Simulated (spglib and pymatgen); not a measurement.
## Hf2H2Pd structure problem

A powder of Hf2H2Pd is tetragonal.

Simulated powder pattern, Cu Kα, λ = 1.54184 Å (kinematic, ideal powder, no thermal factors, no anomalous dispersion; the 18 strongest lines at most, above 1 %, up to 2θ = 90°):

| 2θ (°) | I/Imax (%) |
|---|---|
| 28.52 | 12 |
| 29.62 | 9.9 |
| 35.58 | 100 |
| 39.32 | 45 |
| 45.10 | 7.0 |
| 46.95 | 10 |
| 49.99 | 11 |
| 56.82 | 16 |
| 60.89 | 7.7 |
| 61.34 | 11 |
| 65.38 | 4.9 |
| 68.86 | 29 |
| 75.33 | 6.1 |
| 75.48 | 7.6 |
| 76.71 | 4.8 |
| 84.57 | 5.2 |
| 88.06 | 6.0 |
| 88.60 | 5.4 |

Question: Assign Miller indices and find the cell.

Answer: Centring I, a = b = 3.2409 Å, c = 12.0618 Å, α = β = γ = 90.00°. Lines: 28.52° (101), 29.62° (004), 35.58° (103), 39.32° (110), 45.10° (006), 46.95° (105), 49.99° (114), 56.82° (200), 60.89° (107), 61.34° (116), 65.38° (204), 68.86° (213), 75.33° (206), 75.48° (118), 76.71° (215), 84.57° (220), 88.06° (217), 88.60° (208). The structure behind the pattern has space group I4/mmm (No. 139); the lines alone need not fix it.

The structure is the DFT-relaxed one (GGA, GGA+U or r2SCAN) of Materials Project entry mp-1069811. Analysis: spglib and pymatgen, 0.01 Å.
